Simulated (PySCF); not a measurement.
Gas-phase reaction: 2 SiHF + i-Si4H10 + 5 F2 = 6 SiH2F2

Computed with PySCF and rigid-rotor harmonic-oscillator thermochemistry at 1 bar. † marks an energy on the PBE0/def2-TZVP geometry and frequencies; other levels use their own. MP2 freezes the core. 6-31G* has spherical d functions here. All species are closed-shell singlets. B3LYP is the form with VWN-RPA correlation. SiHF: computed as isolated molecules; such fragments, hydroxides, amides, oligomers or adducts are transient or little studied in the gas. MP2 isn't extrapolated to the basis-set limit.

PBE/def2-TZVP† gives ΔH°(298 K) = -4135 kJ.

### Question
What do MP2/def2-SVP†, B3LYP/6-31G*, ωB97X-V/def2-TZVP† give?

### Answer
MP2/def2-SVP†: -4394 kJ; B3LYP/6-31G*: -4185 kJ; ωB97X-V/def2-TZVP†: -4395 kJ. For scale, ΔH°(298 K) is -4135 kJ at this level, -4414 kJ at ωB97M-V/def2-TZVP†, and runs from -4793 to -3949 kJ over the 17 levels computed.
